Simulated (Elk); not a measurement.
Elk run on CaO (I4mm, 2 atoms in the cell): self-consistent single point.

Level of theory: PBE, all-electron FP-LAPW, Elk's shipped species files, APW+lo basis with extra local orbitals (Elk).

The change in words: lattice scaled by 0.98; ngridk: 4 4 4 → 7 7 7. Reference geometry:
```
CELL_PARAMETERS angstrom
      0.00000     2.41222     2.41222
      2.41222     0.00000     2.41222
      2.41222     2.41222     0.00000
ATOMIC_POSITIONS crystal
  Ca 0.01036 0.01036 0.98964
  O  0.50000 0.50000 0.50000
```

Reference input (self-consistent single point, DFT, PBE, all-electron FP-LAPW, Elk's shipped species files, APW+lo basis with extra local orbitals): xctype = 20; rgkmax = 8; swidth = 0.000734986 Ha; ngridk = 4 4 4; gmaxvr = 14 1/bohr; nxlo = 2; lorbcnd = true; lmaxi = 3; maxscl = 100. This run's input differs from it in these lines:

```diff
@@ -28,3 +28,3 @@
 scale
-  6.446587453
+  6.317656506
 
@@ -48,3 +48,3 @@
 ngridk
-  4 4 4
+  7 7 7
```

Output (repeated stretches shortened):

```
│ Self-consistent loop started │
│ Loop number : 1 │
 total energy                :     -760.890867443
│ Loop number : 2 │
 total energy                :     -760.816180991
RMS change in Kohn-Sham potential (target) :    1.181374555     (  0.1000000000E-05)
Absolute change in total energy (target)   :   0.7468645164E-01 (  0.1000000000E-03)
│ Loop number : 3 │
 total energy                :     -760.742866901
RMS change in Kohn-Sham potential (target) :    1.155891464     (  0.1000000000E-05)
Absolute change in total energy (target)   :   0.9198570334E-01 (  0.1000000000E-03)
│ Loop number : 4 │
   [... lines left out ...]
Absolute change in total energy (target)   :   0.7105351315E-03 (  0.1000000000E-03)
│ Loop number : 14 │
 total energy                :     -755.866327748
RMS change in Kohn-Sham potential (target) :   0.1895087278E-05 (  0.1000000000E-05)
Absolute change in total energy (target)   :   0.2185717352E-03 (  0.1000000000E-03)
│ Loop number : 15 │
 total energy                :     -755.866312752
RMS change in Kohn-Sham potential (target) :   0.5592447877E-06 (  0.1000000000E-05)
Absolute change in total energy (target)   :   0.6963935391E-04 (  0.1000000000E-03)
Convergence targets achieved

│ Loop number : 16 │

Energies :
 Fermi                       :     0.185530174200
 total energy                :     -755.866310827

Density of states at Fermi energy :   0.1361492919E-06
 (states/Hartree/unit cell)

Estimated indirect band gap :   0.1380812664
 from k-point      1 to k-point     19
Estimated direct band gap   :   0.1510820331
 at k-point     19

Charges :
 core                        :    12.00000000
 valence                     :    16.00000000
 interstitial                :    1.938533347
 muffin-tins (core leakage)
  species :    1 (Ca)
   atom    1                 :    18.33913609     (  0.1977706532E-07)
  species :    2 (O)
   atom    1                 :    7.722330566     (  0.8461360945E-08)
 total in muffin-tins        :    26.06146665
 total calculated charge     :    28.01683328
 total charge                :    28.00000000
 error                       :   0.1683328441E-01

│ Self-consistent loop stopped │
```

The run converged in 16 iterations. The count includes the last loop, which Elk runs after its targets are met. Against the reference run the free energy goes up by 20.8 meV/atom and the gap on the mesh goes from 3.674 to 3.757 eV.

The starting cell has typed, rounded lattice constants, without a prior relaxation at this level. Its lattice was rescaled by up to half a per cent. One atom was moved a little off its site on purpose. For this run, on top of that: lattice scaled by 0.98. Values depend on the basis (sphere radii, cutoffs, local orbitals), which need not be converged. Another mesh or the band path of this cell gives a smaller gap, so this value is not converged in the mesh.
